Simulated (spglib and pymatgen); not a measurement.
# V2Ga5: a form to analyse

V₂Ga₅: tetragonal, a = 8.9046 Å, b = 8.9046 Å, c = 2.6571 Å, α = 90.00°, β = 90.00°, γ = 90.00°.

Task: Give the spacings of the planes (-2 2 1) and (0 -1 2) and the angle between them.

Result: d(-2 2 1) = 2.031 Å, d(0 -1 2) = 1.314 Å, angle between normals 46.5°; both lie in the zone [542].

Task: Give the spacings of the planes (0 3 -2) and (-1 0 2) and the angle between them.

Result: d(0 3 -2) = 1.213 Å, d(-1 0 2) = 1.314 Å, angle between normals 154.5°; both lie in the zone [623].

Task: Compute d for (3 3 -1) and (111) and their interplanar angle.

Result: d(3 3 -1) = 1.647 Å, d(111) = 2.448 Å, angle between normals 105.4°; both lie in the zone [1 -1 0].

Coordinates from mp-20405 of the Materials Project (computed, not measured). Worked out with spglib and pymatgen to 0.01 Å.
